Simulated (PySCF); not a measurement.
Gas-phase reaction: 5 CHF ⇌ C2HF5 + C3H4 (allene)

Energies from PySCF (xtb for GFN2), thermal terms from the rigid-rotor harmonic-oscillator model, ideal gas at 1 bar. † marks an energy on the PBE0/def2-TZVP geometry and frequencies; other levels use their own. MP2 freezes the core. 6-31G* has spherical d functions here. All species are closed-shell singlets. B3LYP is the form with VWN-RPA correlation. CHF: computed as isolated molecules; such fragments, hydroxides, amides, oligomers or adducts are transient or little studied in the gas. MP2 isn't extrapolated to the basis-set limit.

```
level              ΔH°(298 K), kJ
-----------------  --------------
B3LYP/6-31G*                -1695
B3LYP/def2-TZVP†            -1638
GFN2-xTB                    -1755
MP2/def2-TZVPP†                 ?
PBE/def2-SVP                    ?
PBE/def2-TZVP†              -1718
PBE0/def2-QZVP†             -1744
PBE0/def2-SVP†              -1809
r2SCAN/def2-TZVP†               ?
LDA/def2-TZVP†                  ?
```

**Question.** Complete the blanks.

**Answer.** 
- MP2/def2-TZVPP†, ΔH°(298 K), kJ: -1757
- PBE/def2-SVP, ΔH°(298 K), kJ: -1786
- r2SCAN/def2-TZVP†, ΔH°(298 K), kJ: -1768
- LDA/def2-TZVP†, ΔH°(298 K), kJ: -1954
